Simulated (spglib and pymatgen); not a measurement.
## Er7(TePt)2 in Imm2

```cif
data_Er14Pt4Te4
_chemical_formula_sum 'Er14 Te4 Pt4'
_space_group_name_H-M_alt 'Imm2'
_space_group_IT_number 44
_space_group_name_Hall 'I 2 -2'
_cell_length_a 3.94430
_cell_length_b 15.55652
_cell_length_c 9.59329
_cell_angle_alpha 90.000
_cell_angle_beta 90.000
_cell_angle_gamma 90.000
loop_
_space_group_symop_operation_xyz
  'x, y, z'
  '-x, -y, z'
  '-x, y, z'
  'x, -y, z'
  'x+1/2, y+1/2, z+1/2'
  '-x+1/2, -y+1/2, z+1/2'
  '-x+1/2, y+1/2, z+1/2'
  'x+1/2, -y+1/2, z+1/2'
loop_
_atom_site_label
_atom_site_type_symbol
_atom_site_symmetry_multiplicity
_atom_site_Wyckoff_symbol
_atom_site_fract_x
_atom_site_fract_y
_atom_site_fract_z
_atom_site_occupancy
Er1 Er 4 d 0.00000 0.13076 0.41552 1
Er2 Er 4 d 0.50000 0.18408 0.12268 1
Er3 Er 4 d 0.00000 0.35561 0.26787 1
Er4 Er 2 a 0.00000 0.00000 0.00003 1
Te1 Te 2 b 0.50000 0.00000 0.26291 1
Te2 Te 2 a 0.00000 0.00000 0.66247 1
Pt1 Pt 4 d 0.00000 0.23774 0.92665 1
```

**Question.** Do the factor-group analysis of the Γ-point phonons.

**Answer.** Point group mm2, 11 atoms in the primitive cell, 33 modes. Γ = 11A1 + 4A2 + 7B1 + 11B2. Acoustic: A1 + B1 + B2. IR active: 10A1 + 6B1 + 10B2. Raman active: 10A1 + 4A2 + 6B1 + 10B2. Silent: none. (Labels as in phonopy's character tables, standard setting.)

**Question.** Can this crystal be polar, piezoelectric or chiral, and how many independent tensor components has it?

**Answer.** 
| Quantity | Value |
|---|---|
| Point group | mm2 |
| Centre of inversion | no |
| Chiral (Sohncke) group | no |
| Spontaneous polarisation | allowed, components z |
| Dielectric tensor | 3 independent; non-zero ε11, ε22, ε33 |
| Piezoelectric tensor | 5 independent; non-zero d15, d24, d31, d32, d33 |
| Elastic tensor | 9 independent; non-zero C11, C12, C13, C22, C23, C33, C44, C55, C66 |

(Cartesian frame: a along x, b in the xy plane; Voigt indices.)

Structure: Materials Project mp-1205780, relaxed with DFT. (spglib and pymatgen; tolerance 0.01 Å.)
